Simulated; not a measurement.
**Random alloy of the bcc W-Ti line, x = 0.25 (64 atoms): geometry optimisation**

Aim: bring random alloy of the bcc W-Ti line, x = 0.25 (64 atoms) to a nearby minimum of the energy and see what moves.

Calculated with an electronic-structure code; Kohn-Sham DFT, PBE, PAW (set soft_2), plane waves.

Report form: the programs' logs are mostly left out.

## 1. The structure

The cell holds 64 atoms: 48 W and 16 Ti. Its edges and angles: a = 12.805 Å, b = 12.805 Å, c = 6.402 Å, α = 90.0°, β = 90.0°, γ = 90.0°. It derives from W (bcc W-Ti) and Ti, repeated 4×4×2. Bcc W-Ti: 64 atoms, 16 of 64 W sites given to Ti at random, cell and internal coordinates interpolated linearly between the end members (Vegard's rule); not relaxed, displaced by a Gaussian of 0.02 Å. Lattice constants are starting values near those of PBE.

Before any run, some limits are plain. The host structure and its lattice constant were typed by rule, without a check against the phase diagram. Spin–orbit coupling is left out, which matters for the levels of the heavy elements.

## 2. Single point at the start

A single point comes first, to see the forces before anything moves.

Input file input.yaml:

```yaml
crystal:
  lattice:
    - [12.805, 0.0, 0.0]
    - [0.0, 12.805, 0.0]
    - [0.0, 0.0, 6.4025]
  atoms:
    - { symbol: W, position: [0.00254, 0.99904, 0.99835] }
    - { symbol: W, position: [0.12332, 0.12635, 0.24281] }
    - { symbol: W, position: [0.00273, 0.99881, 0.501] }
    - { symbol: W, position: [0.12461, 0.12728, 0.74356] }
    - { symbol: Ti, position: [0.9995, 0.2494, 0.00354] }
    - { symbol: W, position: [0.12328, 0.37473, 0.24726] }
    - { symbol: W, position: [7.0e-05, 0.25091, 0.49656] }
    - { symbol: W, position: [0.12679, 0.37641, 0.75157] }
[... 52 atom lines left out ...]
    - { symbol: W, position: [0.74801, 0.75049, 0.00157] }
    - { symbol: Ti, position: [0.87702, 0.87483, 0.24807] }
    - { symbol: W, position: [0.75088, 0.75038, 0.50088] }
    - { symbol: W, position: [0.87489, 0.87681, 0.75115] }
kpoints:
  mp_grid: { grid: [2, 2, 3] }
hamiltonian:
  xc: pbe
scf:
  occupations: { method: fermi_dirac, width: 0.1 }
output:
  forces: true
```

Launch:

```bash
dft run input.yaml --threads 8 --pin off --max-ram 15872MiB --backend cpu --events-out ev --progress --plain --runs-dir out
```

Run time: 61 s. Hardware: 8 threads of Intel Xeon 6975P-C (Granite Rapids), shared host; peak memory 9.6 GiB; 7.7 min of CPU time.

The program notes that it cut back its work space to fit the memory limit.

Read from the output:

```
free energy            : -538469.8037 eV
free energy per atom   : -8413.5907 eV/atom
SCF cycles             : 7
r.m.s. force component : 0.3684 eV/Å
longest force          : 1.329 eV/Å
Fermi energy           : 19.33 eV
```

The r.m.s. force component of 0.37 eV/Å sets the starting point.

Length of the force by element:

| element | coordination | atoms | mean length of the force (eV/Å) | spread | least | most |
| --- | --- | --- | --- | --- | --- | --- |
| Ti | all | 16 | 0.462 | 0.119 | 0.264 | 0.601 |
| W | all | 48 | 0.629 | 0.268 | 0.153 | 1.33 |

## 3. Cell and atoms relaxed

Cell and atoms are freed together, to release stress as well as forces.

input.yaml: that of step 2 with these lines changed.

```diff
@@ -15 +15,5 @@
   forces: true
+relax:
+  f_tol: 0.04
+  max_steps: 150
+  cell: {}
```

Elapsed: 6.5 min, on 8 threads; peak memory 9.8 GiB; 49 min of CPU time.

Step by step:

| step | energy less that of the first step (eV) | largest force component (eV/Å) | pressure (GPa) | volume (Å³) |
| --- | --- | --- | --- | --- |
| 1 | 0.0000 | 1.1489 | -4.81 | 1049.81 |
| 2 | 6.9105 | 3.3006 | 21.73 | 964.13 |
| 3 | -1.1019 | 0.1023 | 0.80 | 1026.69 |
| 4 | -1.1158 | 0.0195 | 0.00 | 1029.87 |
| 5* | -1.1085 | 0.0195 | 0.00 | 1029.87 |

Relaxation steps marked * repeat the geometry before them on a plane-wave basis chosen anew for their cell, so energy and pressure can jump there. Relaxation step 2 was tried and not accepted.

| cell as run | before | after | change |
| --- | --- | --- | --- |
| a (Å) | 12.805 | 12.729 | -0.6 % |
| b (Å) | 12.805 | 12.723 | -0.6 % |
| c (Å) | 6.402 | 6.359 | -0.7 % |
| α (°) | 90.00 | 89.93 | -0.1 % |
| β (°) | 90.00 | 89.98 | -0.0 % |
| γ (°) | 90.00 | 90.08 | +0.1 % |
| volume (Å³/atom) | 16.40 | 16.09 | -1.9 % |

The atoms that moved most (Å, as changes of fractional coordinates times the final cell):

| atom | dx | dy | dz | length |
| --- | --- | --- | --- | --- |
| W4 | -0.002 | -0.061 | 0.037 | 0.071 |
| W2 | 0.017 | -0.018 | 0.061 | 0.066 |
| W24 | 0.027 | 0.057 | 0.016 | 0.065 |
| Ti13 | 0.020 | -0.041 | -0.041 | 0.061 |
| W26 | 0.051 | 0.010 | -0.030 | 0.061 |
| W51 | 0.012 | 0.058 | -0.009 | 0.060 |
| W61 | 0.057 | 0.006 | -0.009 | 0.058 |
| W12 | 0.050 | 0.026 | -0.010 | 0.057 |

The relaxation changed the energy by -17.3 meV/atom, and atoms moved by 0.041 Å r.m.s., 0.071 Å at most.

## 4. Structure statistics after relaxation

Density 15.5 g/cm³, 16.09 Å³ an atom.

Pair distribution functions g(r), in bins of 0.2 Å:

| r (Å) | total | W-W | W-Ti | Ti-Ti |
| --- | --- | --- | --- | --- |
| 2.70 | 6.75 | 6.70 | 7.00 | 5.80 |
| 2.90 | 0.00 | 0.00 | 0.00 | 0.00 |
| 3.10 | 3.21 | 2.83 | 3.99 | 1.95 |
| 3.30 | 0.59 | 0.75 | 0.46 | 0.00 |
| 3.50 | 0.00 | 0.00 | 0.00 | 0.00 |
| 3.70 | 0.00 | 0.00 | 0.00 | 0.00 |
| 3.90 | 0.00 | 0.00 | 0.00 | 0.00 |
| 4.10 | 0.00 | 0.00 | 0.00 | 0.00 |
| 4.30 | 0.00 | 0.00 | 0.00 | 0.00 |
| 4.50 | 3.80 | 3.83 | 3.69 | 4.09 |
| 4.70 | 0.00 | 0.00 | 0.00 | 0.00 |
| 4.90 | 0.00 | 0.00 | 0.00 | 0.00 |
| 5.10 | 0.00 | 0.00 | 0.00 | 0.00 |
| 5.30 | 5.51 | 5.48 | 5.65 | 5.20 |
| 5.50 | 1.69 | 1.64 | 1.83 | 1.26 |
| 5.70 | 0.00 | 0.00 | 0.00 | 0.00 |
| 5.90 | 0.00 | 0.00 | 0.00 | 0.00 |
| 6.10 | 0.00 | 0.00 | 0.00 | 0.00 |
| 6.30 | 0.90 | 0.97 | 0.67 | 1.50 |
| 6.50 | 0.05 | 0.04 | 0.06 | 0.08 |
| 6.70 | 0.00 | 0.00 | 0.00 | 0.00 |
| 6.90 | 3.20 | 3.21 | 3.18 | 3.26 |
| 7.10 | 3.04 | 3.09 | 2.87 | 3.55 |
| 7.30 | 0.00 | 0.00 | 0.00 | 0.00 |
| 7.50 | 0.00 | 0.00 | 0.00 | 0.00 |
| 7.70 | 1.62 | 1.65 | 1.66 | 1.22 |
| 7.90 | 0.91 | 0.86 | 0.94 | 1.10 |

## 5. Single point at the relaxed geometry

One more single point at the end of the walk gives the fuller output and checks the residual forces.

Input file input.yaml:

```yaml
crystal:
  lattice:
    - [12.72864, -0.00903, 0.00261]
    - [-0.00903, 12.72329, 0.00767]
    - [0.00131, 0.00384, 6.35916]
  atoms:
    - { symbol: W, position: [0.99937, 0.00122, 8.0e-05] }
    - { symbol: W, position: [0.12467, 0.12495, 0.25244] }
    - { symbol: W, position: [0.00062, 0.00131, 0.50024] }
    - { symbol: W, position: [0.12447, 0.12248, 0.74936] }
    [... 54 atom lines left out ...]
    - { symbol: W, position: [0.75038, 0.50107, 0.49858] }
    - { symbol: W, position: [0.87265, 0.62342, 0.74851] }
    - { symbol: W, position: [0.75251, 0.75098, 0.00015] }
    - { symbol: Ti, position: [0.87521, 0.87507, 0.25156] }
    - { symbol: W, position: [0.75075, 0.74992, 0.49886] }
    - { symbol: W, position: [0.87572, 0.87509, 0.74638] }
kpoints:
  mp_grid: { grid: [2, 2, 3] }
hamiltonian:
  xc: pbe
scf:
  occupations: { method: fermi_dirac, width: 0.1 }
output:
  forces: true
  stress: true
  populations: true
  dos:
    method: { smearing: { sigma: 0.08 } }
    de: 0.05
    projected: { site_lists: { Ti: [Ti], W: [W] } }
  eigenvalues: true
  write_density: true
  write_potential: true
  volumetric_format: npy
```

Run time: 2.1 min. Hardware: 8 threads; peak memory 9.5 GiB; 16 min of CPU time.

Numbers from this run:

```yaml
free_energy: -538470.9122 eV
free_energy_per_atom: -8413.6080 eV/atom
scf_cycles: 7
pressure: 0.004059 GPa
r_m_s_force_component: 0.00766 eV/Å
longest_force: 0.02251 eV/Å
fermi_energy: 19.78 eV
levels_partly_filled_by_over_2_per_cent: 175
spilling_of_the_projection: 0.009198
```

Density of states as counts of states in windows of 0.5 eV (from the Fermi level), total and the larger projections:

| from (eV) | to (eV) | total | W d | Ti d | W s |
| --- | --- | --- | --- | --- | --- |
| -10 | -8.5 | 0.0 | 0.0 | 0.0 | 0.0 |
| -8.5 | -8 | 0.6 | 0.0 | 0.0 | 0.4 |
| -8 | -7.5 | 1.8 | 0.0 | 0.0 | 1.4 |
| -7.5 | -7 | 2.6 | 0.1 | 0.0 | 2.0 |
| -7 | -6.5 | 3.0 | 0.2 | 0.0 | 2.3 |
| -6.5 | -6 | 3.4 | 0.4 | 0.0 | 2.5 |
| -6 | -5.5 | 6.3 | 1.1 | 0.1 | 4.2 |
| -5.5 | -5 | 10.8 | 4.0 | 0.4 | 5.2 |
| -5 | -4.5 | 17.2 | 10.3 | 1.0 | 4.7 |
| -4.5 | -4 | 26.3 | 17.8 | 1.6 | 4.9 |
| -4 | -3.5 | 28.7 | 21.0 | 2.2 | 3.1 |
| -3.5 | -3 | 27.9 | 21.3 | 2.8 | 1.7 |
| -3 | -2.5 | 24.5 | 20.3 | 2.4 | 0.8 |
| -2.5 | -2 | 44.8 | 38.6 | 4.1 | 0.8 |
| -2 | -1.5 | 40.0 | 31.6 | 5.6 | 1.1 |
| -1.5 | -1 | 41.6 | 30.2 | 6.7 | 2.0 |
| -1 | -0.5 | 42.7 | 26.5 | 10.2 | 2.4 |
| -0.5 | 0 | 30.9 | 15.8 | 9.9 | 1.9 |
| 0 | 0.5 | 18.9 | 8.7 | 7.0 | 0.9 |
| 0.5 | 1 | 9.4 | 5.2 | 3.1 | 0.1 |
| 1 | 1.5 | 25.6 | 15.4 | 7.9 | 0.5 |
| 1.5 | 2 | 25.3 | 16.3 | 7.9 | 0.4 |

The stored curve holds about 353 of the 864 electrons; the rest, give or take the few that broadening carries across the Fermi level, lie in deeper levels below its range.

The levels nearest the highest filled one (over half full), pooled over k-points and spins:

| level less the highest filled one (eV) | occupation |
| --- | --- |
| -0.0186 | 1.11 |
| -0.0182 | 1.11 |
| -0.0099 | 1.07 |
| -0.0066 | 1.05 |
| -0.0042 | 1.04 |
| 0 | 1.02 |
| 0.0092 | 0.976 |
| 0.0122 | 0.961 |
| 0.015 | 0.947 |
| 0.0153 | 0.946 |
| 0.0153 | 0.945 |
| 0.0175 | 0.934 |

Valence density in the ab plane at fractional z = 0.000, with atoms of W and Ti within 0.2 Å of it. It is the smooth field of the valence electrons, not physical close to the nuclei.

Ten even steps from '0' (0.20 × 1e0 e/Å³) to '9' (9.15 × 1e0 e/Å³), each cell a mean:
```
431000024431000024431000015740000024
100000000100000001100000000000000000
000000000000000000000000000000000000
000000000000000000000000000000000000
210000012210000012210000002210000001
951000035441000035441000025442000027
840000024431000024431000024441000026
100000000100000000100000000100000000
000000000000000000000000000000000000
000000000000000000000000000000000000
210000002210000002210000002210000002
951000035441000025441000025441000028
740000024541000024431000024441000015
000000001100000001100000000100000000
000000000000000000000000000000000000
000000000000000000000000000000000000
210000002210000012210000002210000001
961000038951000035541000025441000028
740000026730000024431000024541000015
000000000000000001100000001100000000
000000000000000000000000000000000000
000000000000000000000000000000000000
210000012210000002210000002210000012
441000035441000035441000028961000035
```
Columns run along a (12.7 Å), rows up along b (12.7 Å). Atoms in or near the plane, at fractional coordinates: W at (0.00, 0.00), Ti at (0.00, 0.25), Ti at (0.00, 0.50), Ti at (0.00, 0.75), W at (0.25, 0.00), Ti at (0.25, 0.25), W at (0.25, 0.50), W at (0.25, 0.75), W at (0.50, 0.00), W at (0.50, 0.25), W at (0.50, 0.50), W at (0.50, 0.75), Ti at (0.75, 0.00), W at (0.75, 0.25) and more.

Electrostatic potential energy in the ab plane at fractional z = 0.000, with atoms of W and Ti within 0.2 Å of it. With pseudopotentials it is smooth inside the atoms' cores, unlike the true potential.

Ten even steps from '0' (-46 eV) to '9' (22 eV), each cell a mean:
```
026899841025899741025899864457999741
678999986678999986678999987789999986
999999999999999999999999999999999999
999999999899999999899999999899999999
678999864357999864357999964347999976
446999730015899730014899730004899854
447999741025899741025899841015899854
779999986678999986678999986678999987
999999999999999999999999999999999999
999999999999999999899999999899999999
568999864358999864357999864357999976
446999730015899730014899730004899854
457999730015899741025899841025899864
789999976568999986678999986678999987
999999999999999999999999999999999999
999999999999999999899999999999999999
568999976568999864358999974357999976
446999854446999620015899730014899854
447999854457999730026999741015899864
789999987789999986678999986568999987
999999999999999999999999999999999999
899999998899999999899999999999999999
357999863347999864357999976568999864
015899730004899730014899854446999720
```
Columns run along a (12.7 Å; values clipped at the 3rd and 97th percentile), rows up along b (12.7 Å). Atoms in or near the plane, at fractional coordinates: W at (0.00, 0.00), Ti at (0.00, 0.25), Ti at (0.00, 0.50), Ti at (0.00, 0.75), W at (0.25, 0.00), Ti at (0.25, 0.25), W at (0.25, 0.50), W at (0.25, 0.75), W at (0.50, 0.00), W at (0.50, 0.25), W at (0.50, 0.50), W at (0.50, 0.75), Ti at (0.75, 0.00), W at (0.75, 0.25) and more.

The surroundings of W64, picked at random, nearest first, numbered as they follow in the input and with coordinates relative to it.

| atom | x | y | z | distance (Å) |
| --- | --- | --- | --- | --- |
| W64 | 0.00 | 0.00 | 0.00 | 0.00 |
| W51 | -1.60 | 1.60 | -1.55 | 2.74 |
| W15 | 1.60 | -1.60 | -1.56 | 2.75 |
| W3 | 1.59 | 1.60 | -1.56 | 2.75 |
| W61 | -1.57 | -1.58 | 1.61 | 2.75 |
| W63 | -1.59 | -1.59 | -1.58 | 2.75 |
| W1 | 1.57 | 1.60 | 1.61 | 2.77 |
| Ti49 | -1.59 | 1.60 | 1.60 | 2.77 |
| Ti13 | 1.58 | -1.63 | 1.60 | 2.78 |
| Ti62 | -0.01 | 0.00 | -3.15 | 3.15 |
| Ti16 | 3.18 | 0.01 | 0.02 | 3.18 |
| Ti48 | -3.19 | -0.01 | 0.02 | 3.19 |
| W60 | -0.04 | -3.20 | 0.01 | 3.20 |
| W52 | -0.02 | 3.20 | 0.02 | 3.20 |
| Ti62 | -0.01 | 0.00 | 3.21 | 3.21 |

## 6. Functional PBEsol

PBEsol restores the gradient expansion of exchange for slowly varying densities and usually gives shorter bonds in solids than PBE.

This step: Kohn-Sham DFT, PBEsol, PAW (set soft_2), plane waves.

input.yaml: that of step 5 with these lines changed.

```diff
@@ -10,3 +10,3 @@
 hamiltonian:
-  xc: pbe
+  xc: pbesol
 scf:
@@ -22,4 +22 @@
   eigenvalues: true
-  write_density: true
-  write_potential: true
-  volumetric_format: npy
```

The job ended after 2.1 min (8 threads; peak memory 9.5 GiB; 15 min of CPU time).

Geometry and reference: those of the single point at the relaxed geometry.

Forces differ from those of the single point at the relaxed geometry by 31 meV/Å r.m.s.; the pressure by -7.6 GPa.

## 7. What came out

```json
{"energy change in the relaxation": "-17.32 meV/atom", "r.m.s. displacement": "0.041 Å", "largest displacement": "0.071 Å", "free energy per atom": "-8413.6080 eV/atom", "density": "15.46 g/cm³", "pressure": "0.004059 GPa", "r.m.s. force component": "0.00766 eV/Å", "wall time of the 4 DFT runs": "12 min"}
```

What this shows: Relaxation lowers the energy by 17.3 meV/atom and moves atoms by 0.041 Å r.m.s.; the r.m.s. force component goes from 0.37 to 0.0077 eV/Å. Displacements are taken in the final cell, so they leave out its strain. The cell shrank by 1.9 % in volume. From the first step to the last the energy fell by 1.108 eV, across changes of basis, and the largest move was 0.07 Å (W4). 175 levels are partly filled, by over 2 % (on the run's k-points), as in a metal.

[Logs are printed without paths, hosts, clocks, repeated set-up lines and the standing remarks that a program may print on its own settings, such as how far it seeks lower states.]

[Hosts, paths, dates, database ids (printed as entryN), source tags and the programs' standing remarks are cut or masked in the printed files.]
